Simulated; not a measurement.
Input (CCSD(T)/def2-SVPD):

Input for the program:
```yaml
crystal:
  periodic: [false, false, false]
  atoms:
    - {symbol: Si, position_ang: [-0.27936340, -0.87927088, 0.08303752]}
    - {symbol: C, position_ang: [-1.76209318, -1.76207377, 0.19333369]}
    - {symbol: C, position_ang: [1.32767342, -1.85383545, 0.12136981]}
    - {symbol: Br, position_ang: [0.37158014, 0.84836976, 1.70972352]}
    - {symbol: Br, position_ang: [-0.19618813, 0.40804177, -1.83509368]}
    - {symbol: H, position_ang: [-2.70602073, -1.29246678, -0.06253238]}
    - {symbol: H, position_ang: [-1.83606853, -2.50880836, 0.98263885]}
    - {symbol: H, position_ang: [1.37349683, -2.52688373, -0.73629488]}
    - {symbol: H, position_ang: [1.35490974, -2.44950235, 1.03778957]}
    - {symbol: H, position_ang: [2.19256806, -1.19149498, 0.11560833]}
basis:
  gaussian:
    orbitals: def2-SVPD
total_charge: -1
magnetization: {spin_polarized: false}
correlation: {method: ccsd_t, electrons: outside_noble_gas}
output: {forces: true}
```

End of the output:

```
cycle  12  -19.61505793 eV  change   -6.9e-6 eV  update   5.1e-6
perturbative correction -0.72445610 eV, -0.0266232705 hartree
the calculation of the forces begins
Total energy: -150002.66376407 eV, -5512.4962178724 hartree
Atom 0 at    -0.279363    -0.879271     0.083038 Å, force     0.285823     0.210128    -0.054530 eV/Å
Atom 1 at    -1.762093    -1.762074     0.193334 Å, force    -0.116242    -0.122331    -0.115018 eV/Å
Atom 2 at     1.327673    -1.853835     0.121370 Å, force    -0.176048     0.158909     0.024354 eV/Å
Atom 3 at     0.371580     0.848370     1.709724 Å, force     0.031190     0.054161     0.048325 eV/Å
Atom 4 at    -0.196188     0.408042    -1.835094 Å, force     0.011885     0.096125    -0.110773 eV/Å
Atom 5 at    -2.706021    -1.292467    -0.062532 Å, force    -0.436195     0.189185    -0.122113 eV/Å
Atom 6 at    -1.836069    -2.508808     0.982639 Å, force    -0.027855    -0.342251     0.310489 eV/Å
Atom 7 at     1.373497    -2.526884    -0.736295 Å, force     0.025550    -0.259061    -0.326251 eV/Å
Atom 8 at     1.354910    -2.449502     1.037790 Å, force     0.030855    -0.238382     0.348994 eV/Å
Atom 9 at     2.192568    -1.191495     0.115608 Å, force     0.371038     0.253517    -0.003478 eV/Å
Dipole moment:     0.497336     0.208699    -0.165617 e Å
```

It need not be the lowest isomer of its formula. Whether it binds its extra electron was not tested at this geometry.
